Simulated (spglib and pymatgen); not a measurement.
# GeS2 structure problem

A powder of GeS₂ is tetragonal.

Simulated powder pattern, Cu Kα, λ = 1.54184 Å (kinematic, ideal powder, no thermal factors, no anomalous dispersion; the 18 strongest lines at most, above 1 %, up to 2θ = 90°):

```json
[
 {"2θ (°)": "15.57", "I/Imax (%)": "95"},
 {"2θ (°)": "26.74", "I/Imax (%)": "100"},
 {"2θ (°)": "30.05", "I/Imax (%)": "60"},
 {"2θ (°)": "34.95", "I/Imax (%)": "49"},
 {"2θ (°)": "39.84", "I/Imax (%)": "33"},
 {"2θ (°)": "47.71", "I/Imax (%)": "20"},
 {"2θ (°)": "48.88", "I/Imax (%)": "63"},
 {"2θ (°)": "52.48", "I/Imax (%)": "25"},
 {"2θ (°)": "55.09", "I/Imax (%)": "14"},
 {"2θ (°)": "55.12", "I/Imax (%)": "8.7"},
 {"2θ (°)": "59.86", "I/Imax (%)": "20"},
 {"2θ (°)": "61.67", "I/Imax (%)": "12"},
 {"2θ (°)": "61.70", "I/Imax (%)": "10"},
 {"2θ (°)": "63.09", "I/Imax (%)": "8.6"},
 {"2θ (°)": "64.61", "I/Imax (%)": "16"},
 {"2θ (°)": "73.63", "I/Imax (%)": "11"},
 {"2θ (°)": "77.40", "I/Imax (%)": "7.8"},
 {"2θ (°)": "88.76", "I/Imax (%)": "11"}
]
```

Q: Assign Miller indices and find the cell.

A: Centring P, a = b = 3.487 Å, c = 11.380 Å, α = β = γ = 90.00°. Lines: 15.57° (002), 26.74° (101), 30.05° (102), 34.95° (103), 39.84° (112), 47.71° (105), 48.88° (114), 52.48° (200), 55.09° (202), 55.12° (106), 59.86° (211), 61.67° (212), 61.70° (116), 63.09° (107), 64.61° (213), 73.63° (215), 77.40° (220), 88.76° (208). The structure behind the pattern has space group P4₂/nmc, origin choice 1 (No. 137); the lines alone need not fix it.

Structure: Materials Project mp-1071032, relaxed with DFT. Analysis: spglib and pymatgen, 0.01 Å.
